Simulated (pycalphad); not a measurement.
An equivalent pycalphad script:

```python
from pycalphad import Database, equilibrium, calculate, variables as v
import numpy as np
db = Database('COST507.tdb')
comps = ['SN', 'ZN', 'VA']
phases = ['BCT_A5', 'HCP_ZN', 'LIQUID']
eq = equilibrium(db, comps, phases, {v.X('ZN'): 0.0323, v.T: np.arange(650, 299, -10), v.P: 101325, v.N: 1}, output=['HM', 'SM'])
```

Source of the numbers: pycalphad with the COST 507 light-alloy database (1999); pressure 1 atm. The database dates from 1999; later assessments differ in places, in temperatures and in the compounds included. Phase fractions are per mole of atoms.

Results at three of the temperatures:

```
T = 490.00 K, P = 101325 Pa, N = 1 mol of atoms
G = -26495 J/mol, H = 9724 J/mol, S = 73.92 J/(mol K)  (SER reference)
chemical potentials (J/mol): Sn -26534, Zn -25326
phase             fraction      x(Sn)      x(Zn)
LIQUID              0.5534     0.9437     0.0563
BCT_A5              0.4466     0.9974     0.0026
```

```
T = 380.00 K, P = 101325 Pa, N = 1 mol of atoms
G = -19623 J/mol, H = 2291 J/mol, S = 57.67 J/(mol K)  (SER reference)
chemical potentials (J/mol): Sn -19742, Zn -16084
phase             fraction      x(Sn)      x(Zn)
BCT_A5              0.9708     0.9968     0.0032
HCP_ZN              0.0292   4.77e-05     1.0000
```

```
T = 340.00 K, P = 101325 Pa, N = 1 mol of atoms
G = -17379 J/mol, H = 1161 J/mol, S = 54.53 J/(mol K)  (SER reference)
chemical potentials (J/mol): Sn -17484, Zn -14226
phase             fraction      x(Sn)      x(Zn)
BCT_A5              0.9699     0.9977     0.0023
HCP_ZN              0.0301   1.19e-05     1.0000
```

Changes of the phase set, refined by bisection:

```csv
T (K),phases above,phases below
496.2,liquid,bct (Sn) + liquid
471.7,bct (Sn) + liquid,bct (Sn) + hcp (Zn)
```

HCP_ZN is hcp (Zn); BCT_A5 is bct (Sn).
